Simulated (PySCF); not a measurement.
Gas-phase reaction: 4 GeH₂Cl₂ → 2 GeH₄ + Cl₂ + 2 GeCl₃

Energies from PySCF (xtb for GFN2), thermal terms from the rigid-rotor harmonic-oscillator model, ideal gas at 1 bar. † marks an energy on the PBE0/def2-TZVP geometry and frequencies; other levels use their own. 6-31G* has spherical d functions here. Open shells (unrestricted): GeCl₃ (multiplicity 2); the rest are closed-shell singlets. GFN2 has no spin-polarisation term. B3LYP is the form with VWN-RPA correlation. Ge: all electrons, no relativistic terms. GeCl₃: computed as isolated molecules; such fragments, hydroxides, amides, oligomers or adducts are transient or little studied in the gas. The harmonic model lacks anharmonicity and excited electronic states, which grow with temperature; levels with a mode under 35 cm⁻¹ are left out.

ΔH° and ΔS° at 298 K: B3LYP/def2-TZVP† 486 kJ, 126 J/K; GFN2-xTB 433 kJ, 134 J/K; HF/6-31G* 539 kJ, 125 J/K.

**Question.** With the heat capacities included, give log10 K (1 bar) at 500, 1000, 1200, 1400, 2000 K from B3LYP/def2-TZVP†, GFN2-xTB, HF/6-31G*.

**Answer.** 
```csv
T (K),B3LYP/def2-TZVP†,GFN2-xTB,HF/6-31G*
500,-44.2,-38.2,-49.8
1000,-18.9,-15.9,-21.7
1200,-14.7,-12.2,-17.0
1400,-11.8,-9.6,-13.7
2000,-6.5,-5.0,-7.8
```
